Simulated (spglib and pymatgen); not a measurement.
## FeSi₂: a form to analyse

This cell was written in a non-standard basis with a shifted origin.

```
CELL_PARAMETERS angstrom
      3.33092     1.96645    11.89208
     -6.88553     6.95557     1.77934
      4.57952    -4.31706     7.53072
ATOMIC_POSITIONS crystal
  Fe 0.80985 0.28087 0.67236
  Fe 0.66147 0.05367 0.20714
  Fe 0.73566 0.66727 0.22273
  Fe 0.53705 0.05367 0.83156
  Fe 0.73566 0.66727 0.65677
  Fe 0.23566 0.66727 0.65677
  Fe 0.23566 0.66727 0.22273
  Fe 0.93427 0.28087 0.04794
  Si 0.73310 0.12047 0.54075
  Si 0.13950 0.21407 0.18115
  Si 0.73822 0.21407 0.08243
  Si 0.05146 0.57853 0.70624
  Si 0.09734 0.57853 0.90704
  Si 0.41986 0.75601 0.42658
  Si 0.05146 0.57853 0.45292
  Si 0.13950 0.21407 0.43747
  Si 0.73822 0.21407 0.33875
  Si 0.37398 0.75601 0.71914
  Si 0.09734 0.57853 0.16036
  Si 0.33182 0.12047 0.69835
  Si 0.37398 0.75601 0.97246
  Si 0.33182 0.12047 0.44203
  Si 0.41986 0.75601 0.17326
  Si 0.73310 0.12047 0.79707
```

Task: What is the symmetry of this crystal? Give space group, standard cell and sites.

Result: Orthorhombic, point group mmm, Pearson symbol oS48; the primitive cell holds 24 atoms. Sites, in one of the equivalent choices of origin:

Space group Cmce (No. 64); a = 9.8143 Å, b = 7.6976 Å, c = 7.7500 Å, α = β = γ = 90.00°

```tsv
atom	site	symmetry	x	y	z
Fe	8f	m..	0.0000	0.1932	0.3122
Fe	8d	2..	0.2830	0.0000	0.0000
Si	16g	1	0.1267	0.4556	0.2729
Si	16g	1	0.1282	0.2266	0.0494
```

The structure is the DFT-relaxed one (GGA, GGA+U or r2SCAN) of Materials Project entry mp-1714. By spglib and pymatgen, symprec 0.01 Å.
